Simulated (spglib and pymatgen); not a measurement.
Ag₈SnSe₆ in Pmn2₁

Space group Pmn2₁ (No. 31); a = 8.055 Å, b = 7.836 Å, c = 11.067 Å, α = 90.00°, β = 90.00°, γ = 90.00°

| atom | site | symmetry | x | y | z |
|---|---|---|---|---|---|
| Ag | 2a | m.. | 0.0000 | 0.3772 | 0.9617 |
| Ag | 2a | m.. | 0.0000 | 0.2993 | 0.5353 |
| Ag | 4b | 1 | 0.2751 | 0.1691 | 0.3647 |
| Ag | 4b | 1 | 0.3092 | 0.5288 | 0.2390 |
| Ag | 4b | 1 | 0.2871 | 0.1153 | 0.6349 |
| Sn | 2a | m.. | 0.0000 | 0.7531 | 0.4839 |
| Se | 2a | m.. | 0.0000 | 0.7092 | 0.0009 |
| Se | 2a | m.. | 0.0000 | 0.1896 | 0.7574 |
| Se | 2a | m.. | 0.0000 | 0.4942 | 0.3474 |
| Se | 2a | m.. | 0.0000 | 0.9974 | 0.3335 |
| Se | 4b | 1 | 0.2410 | 0.2440 | 0.1111 |

Problem. Generate every atomic position in the conventional cell.

Solution. 30 atoms, in fractional coordinates:

```json
[
 {"atom": "Ag", "x": "0.0000", "y": "0.3772", "z": "0.9617"},
 {"atom": "Ag", "x": "0.5000", "y": "0.6228", "z": "0.4617"},
 {"atom": "Ag", "x": "0.0000", "y": "0.2993", "z": "0.5353"},
 {"atom": "Ag", "x": "0.5000", "y": "0.7007", "z": "0.0353"},
 {"atom": "Ag", "x": "0.2249", "y": "0.8309", "z": "0.8647"},
 {"atom": "Ag", "x": "0.2751", "y": "0.1691", "z": "0.3647"},
 {"atom": "Ag", "x": "0.7249", "y": "0.1691", "z": "0.3647"},
 {"atom": "Ag", "x": "0.7751", "y": "0.8309", "z": "0.8647"},
 {"atom": "Ag", "x": "0.1908", "y": "0.4712", "z": "0.7390"},
 {"atom": "Ag", "x": "0.3092", "y": "0.5288", "z": "0.2390"},
 {"atom": "Ag", "x": "0.6908", "y": "0.5288", "z": "0.2390"},
 {"atom": "Ag", "x": "0.8092", "y": "0.4712", "z": "0.7390"},
 {"atom": "Ag", "x": "0.2129", "y": "0.8847", "z": "0.1349"},
 {"atom": "Ag", "x": "0.2871", "y": "0.1153", "z": "0.6349"},
 {"atom": "Ag", "x": "0.7129", "y": "0.1153", "z": "0.6349"},
 {"atom": "Ag", "x": "0.7871", "y": "0.8847", "z": "0.1349"},
 {"atom": "Sn", "x": "0.0000", "y": "0.7531", "z": "0.4839"},
 {"atom": "Sn", "x": "0.5000", "y": "0.2469", "z": "0.9839"},
 {"atom": "Se", "x": "0.0000", "y": "0.7092", "z": "0.0009"},
 {"atom": "Se", "x": "0.5000", "y": "0.2908", "z": "0.5009"},
 {"atom": "Se", "x": "0.0000", "y": "0.1896", "z": "0.7574"},
 {"atom": "Se", "x": "0.5000", "y": "0.8104", "z": "0.2574"},
 {"atom": "Se", "x": "0.0000", "y": "0.4942", "z": "0.3474"},
 {"atom": "Se", "x": "0.5000", "y": "0.5058", "z": "0.8474"},
 {"atom": "Se", "x": "0.0000", "y": "0.9974", "z": "0.3335"},
 {"atom": "Se", "x": "0.5000", "y": "0.0026", "z": "0.8335"},
 {"atom": "Se", "x": "0.2410", "y": "0.2440", "z": "0.1111"},
 {"atom": "Se", "x": "0.2590", "y": "0.7560", "z": "0.6111"},
 {"atom": "Se", "x": "0.7410", "y": "0.7560", "z": "0.6111"},
 {"atom": "Se", "x": "0.7590", "y": "0.2440", "z": "0.1111"}
]
```

The structure is the DFT-relaxed one (GGA, GGA+U or r2SCAN) of Materials Project entry mp-17984. By spglib and pymatgen, symprec 0.01 Å.
